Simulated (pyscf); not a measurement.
`[OH][SiH2][O][SiH3]` + `[H]` [doublet] → `[O][SiH2][O][SiH3]` [doublet] + `[H][H]`, a hydrogen abstraction (doublet surface; H–O broken, H–H formed). Single points on ωB97X-D3(BJ)/def2-SVP structures (PySCF, gas phase). Energies in kcal/mol from the separated reactants.

Small-basis levels: PySCF, no dispersion term, spherical d functions. Open shells are spin-unrestricted. 

### Question
Quick B3LYP/LANL2DZ single points give ΔE‡ = 8.2 kcal/mol and ΔE = +4.2 kcal/mol. What does ωB97M-D3(BJ)/def2-TZVP give, and how far is the quick result from it?

### Answer
ωB97M-D3(BJ)/def2-TZVP gives ΔE‡ = 19.4 kcal/mol and ΔE = +14.8 kcal/mol. B3LYP/LANL2DZ lies 11.2 kcal/mol under it in the barrier and 10.6 kcal/mol under it in the reaction energy, so on this step it does not hold to within 3.0 kcal/mol. ωB97M-D3(BJ)/def2-TZVP has limits of its own. •O–SiH₂–O–SiH₃ lies 24.8 kcal/mol over its isomer HO–SiH₂–O–SiH₂• (electronic energy, ωB97M-D3(BJ)/def2-TZVP). One saddle was located; it need not be the lowest between these sides. The angle at the transferred H is 159°.
